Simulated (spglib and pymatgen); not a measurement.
**LiFeF₄: a form to analyse**

```cif
data_F8Fe2Li2
_chemical_formula_sum 'Li2 Fe2 F8'
_space_group_name_H-M_alt 'P21/c'
_space_group_IT_number 14
_space_group_name_Hall '-P 2ybc'
_cell_length_a 5.47513
_cell_length_b 4.65956
_cell_length_c 5.55723
_cell_angle_alpha 90.000
_cell_angle_beta 114.532
_cell_angle_gamma 90.000
loop_
_atom_site_label
_atom_site_type_symbol
_atom_site_symmetry_multiplicity
_atom_site_Wyckoff_symbol
_atom_site_fract_x
_atom_site_fract_y
_atom_site_fract_z
_atom_site_occupancy
Li1 Li 2 d 0.50000 0.00000 0.50000 1
Fe1 Fe 2 a 0.00000 0.00000 0.00000 1
F1 F 4 e 0.14693 0.20613 0.34153 1
F2 F 4 e 0.33146 0.80796 0.13750 1
```

Q: With the formal charges Li +1, Fe +3, F -1, give the electrostatic site potentials and the Ewald energy per formula unit.

A: Ewald energy -77.97 eV per LiFeF4 (-7523 kJ/mol). Potentials: Li (2d) -14.64 V, Fe (2a) -29.60 V, F (4e at 0.147, 0.206, 0.342) 14.55 V, F (4e at 0.331, 0.808, 0.137) 11.70 V (zero of potential: the cell average). This is the point-charge term alone, without repulsion, polarisation or covalency.

Structure: Materials Project mp-776164, relaxed with DFT. (spglib and pymatgen; tolerance 0.01 Å.)
